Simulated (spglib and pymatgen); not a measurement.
# NaCd₃: one structure

A powder of NaCd₃ is cubic.

Simulated powder pattern, Cu Kα1, λ = 1.54056 Å (kinematic, ideal powder, no thermal factors, no anomalous dispersion; the 18 strongest lines at most, above 1 %, up to 2θ = 90°):

```
2θ (°)  I/Imax (%)
------  ----------
21.73           14
25.14          7.6
35.85          100
42.31          7.5
44.29          2.2
51.60           17
56.63          3.1
58.24          2.8
64.43           34
68.86          2.3
75.98           10
80.15          2.3
81.52          1.4
86.98           15
```

Q: What lattice and cell parameters give these lines?

A: With 1/d² = (h² + k² + l²)/a², the values of sin²θ stand in the ratios 3 : 4 : 8 : 11 : 12 : 16 : 19 : 20 : 24 : 27 : 32 : 35 : 36 : 40. Centring F, a = b = c = 7.079 Å, α = β = γ = 90.00°. Lines: 21.73° (111), 25.14° (200), 35.85° (220), 42.31° (311), 44.29° (222), 51.60° (400), 56.63° (331), 58.24° (420), 64.43° (422), 68.86° (511)+(333), 75.98° (440), 80.15° (531), 81.52° (442)+(600), 86.98° (620). The structure behind the pattern has space group Fm-3m (No. 225); the lines alone need not fix it.

Coordinates from mp-865077 of the Materials Project (computed, not measured). Analysis: spglib and pymatgen, 0.01 Å.
